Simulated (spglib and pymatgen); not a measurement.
Space group C2/m (No. 12); a = 11.976 Å, b = 3.688 Å, c = 6.405 Å, α = γ = 90.00°, β = 106.76°

| atom | site | symmetry | x | y | z |
|---|---|---|---|---|---|
| V | 4i | m | 0.1965 | 0.5000 | 0.2792 |
| V | 4i | m | 0.3998 | 0.0000 | 0.3015 |
| O | 4i | m | 0.1376 | 0.5000 | 0.0077 |
| O | 4i | m | 0.2324 | 0.0000 | 0.3458 |
| O | 4i | m | 0.0593 | 0.5000 | 0.3693 |
| O | 4i | m | 0.1345 | 0.0000 | 0.7048 |

**Question.** Do the factor-group analysis of the Γ-point phonons.

**Answer.** Point group 2/m, 12 atoms in the primitive cell, 36 modes. Γ = 12Ag + 6Bg + 6Au + 12Bu. Acoustic: Au + 2Bu. IR active: 5Au + 10Bu. Raman active: 12Ag + 6Bg. Silent: none. (Labels as in phonopy's character tables, standard setting.)

Coordinates from mp-541404 of the Materials Project (computed, not measured). Analysis: spglib and pymatgen, 0.01 Å.
